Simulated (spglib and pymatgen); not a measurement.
## Mo2RuSe4 structure problem

The cell below is in an arbitrary setting: basis, origin, orientation and order of atoms are not standard.

```
Mo2RuSe4
1.0
   -4.29918     0.37037     5.13329
   -5.87744     6.90433     4.03271
   -4.74638    -1.65379    -4.44948
Mo Ru Se
4 2 8
Direct
  0.60686   0.37530   0.21144
  0.31626   0.19332   0.12790
  0.92957   0.23195   0.90696
  0.99355   0.33667   0.43238
  0.74942   0.54682   0.08052
  0.17370   0.02180   0.25882
  0.10235   0.51317   0.29647
  0.45580   0.66732   0.38548
  0.46732   0.90130   0.95386
  0.82077   0.05545   0.04287
  0.52205   0.00095   0.45585
  0.40107   0.56767   0.88349
  0.84916   0.16571   0.53874
  0.07396   0.40291   0.80060
```

Problem. Determine the space group and list the independent atoms.

Solution. Triclinic, point group -1, Pearson symbol aP14; the primitive cell holds 14 atoms. Sites, in one of the equivalent choices of origin:

Space group P-1 (No. 2); a = 6.706 Å, b = 6.713 Å, c = 6.811 Å, α = 91.98°, β = 94.46°, γ = 93.88°

```tsv
atom	site	symmetry	x	y	z
Mo	2i	1	0.2363	0.5418	0.4090
Mo	2i	1	0.4157	0.2373	0.5524
Ru	2i	1	0.5504	0.4108	0.2375
Se	2i	1	0.2229	0.2138	0.2166
Se	2i	1	0.3772	0.7158	0.1170
Se	2i	1	0.1303	0.3732	0.7289
Se	2i	1	0.7310	0.1309	0.3814
```

The structure is the DFT-relaxed one (GGA, GGA+U or r2SCAN) of Materials Project entry mp-1221499. Worked out with spglib and pymatgen to 0.01 Å.
